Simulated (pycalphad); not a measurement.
Source of the numbers: pycalphad with the COST 507 light-alloy database (1999); pressure 1 atm. The data set is of 1999 and partly superseded. Kinetics are ignored, which matters at the lower temperatures.

Molar enthalpy of Cu-7.986Cr (wt.%) in equilibrium (SER reference):

```
T (K)  H (kJ/mol)           phases
-----  ----------  ---------------
2250        76.47           LIQUID
2170        73.82           LIQUID
2090        71.17           LIQUID
2010        68.52           LIQUID
1930        65.89           LIQUID
1850        63.26           LIQUID
1770        60.64           LIQUID
1730        59.33           LIQUID
1690        58.03           LIQUID
1610        53.81  LIQUID + BCC_A2
1530        49.80  LIQUID + BCC_A2
1450        46.32  LIQUID + BCC_A2
1370        43.14  LIQUID + BCC_A2
1330        29.31  FCC_A1 + BCC_A2
1290        27.94  FCC_A1 + BCC_A2
1210        25.32  FCC_A1 + BCC_A2
1130        22.82  FCC_A1 + BCC_A2
1050        20.41  FCC_A1 + BCC_A2
970         18.06  FCC_A1 + BCC_A2
890         15.76  FCC_A1 + BCC_A2
810         13.51  FCC_A1 + BCC_A2
730         11.29  FCC_A1 + BCC_A2
650          9.11  FCC_A1 + BCC_A2
570          6.97  FCC_A1 + BCC_A2
```

Cooling from 1690 K to 1330 K, across the freezing range, releases 28.7 kJ/mol, or 460 J/g. The slope is 33 J/(mol K) in the liquid and 34 J/(mol K) just below the solidus, where it includes any heat of precipitation. Liquidus 1666 K, solidus 1348 K. Changes were sought between steps of 40 K, so a narrower field can be missed.

FCC_A1 is fcc; BCC_A2 is bcc.
